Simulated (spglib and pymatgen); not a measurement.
# DyInCu4 structure problem

Space group F-43m (No. 216); a = 7.164 Å, b = 7.164 Å, c = 7.164 Å, α = 90.00°, β = 90.00°, γ = 90.00°

```json
[
 {"atom": "Dy", "site": "4a", "symmetry": "-43m", "x": "0.0000", "y": "0.0000", "z": "0.0000"},
 {"atom": "In", "site": "4d", "symmetry": "-43m", "x": "0.7500", "y": "0.7500", "z": "0.7500"},
 {"atom": "Cu", "site": "16e", "symmetry": ".3m", "x": "0.3753", "y": "0.3753", "z": "0.3753"}
]
```

**Question.** List the strongest reflections for Ag Kα radiation (λ = 0.560885 Å).

**Answer.** Simulated powder pattern, Ag Kα, λ = 0.560885 Å (kinematic, ideal powder, no thermal factors, no anomalous dispersion; the 30 strongest lines at most, above 1 %, up to 2θ = 30°):

```
2θ (°)  d (Å)  I/Imax (%)          hkl
------  -----  ----------  -----------
7.78    4.136         5.9        (111)
8.98    3.582         1.5        (200)
12.71   2.533          52        (220)
14.92   2.160         100        (311)
15.59   2.068          20        (222)
19.65   1.643         2.1        (331)
22.11   1.462          22        (422)
23.47   1.379          35  (511)+(333)
25.59   1.266          26        (440)
26.78   1.211         1.9        (531)
28.67   1.133         9.8        (620)
29.75   1.092          12        (533)
```

Coordinates from mp-1080384 of the Materials Project (computed, not measured). Analysis: spglib and pymatgen, 0.01 Å.
